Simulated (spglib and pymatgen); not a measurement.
Space group Pnma (No. 62); a = 12.315 Å, b = 8.763 Å, c = 7.999 Å, α = β = γ = 90.00°

```
atom  site  symmetry       x       y       z
----  ----  --------  ------  ------  ------
Ho      4c       .m.  0.1991  0.2500  0.8466
Ho      4c       .m.  0.3130  0.2500  0.3838
Ho      8d         1  0.0635  0.0371  0.1739
Ho      4c       .m.  0.0022  0.7500  0.4464
Co      4c       .m.  0.0079  0.7500  0.0645
Bi      8d         1  0.3269  0.0091  0.0692
```

Primitive lattice vectors (Å):
```
12.3154   0.0000   0.0000
 0.0000   8.7632   0.0000
 0.0000   0.0000   7.9990
```

Question: Give the reciprocal lattice vectors (with 2π) and the volume of the Brillouin zone.

Answer: rows in 1/Å:
```
0.5102  0.0000  0.0000
0.0000  0.7170  0.0000
0.0000  0.0000  0.7855
```

Zone volume 0.2873 Å⁻³.

Question: How many irreducible k-points remain of a Γ-centred 2×3×3 mesh, with time reversal?

Answer: 8 of 18.

The structure is the DFT-relaxed one (GGA, GGA+U or r2SCAN) of Materials Project entry mp-1212341. Worked out with spglib and pymatgen to 0.01 Å.
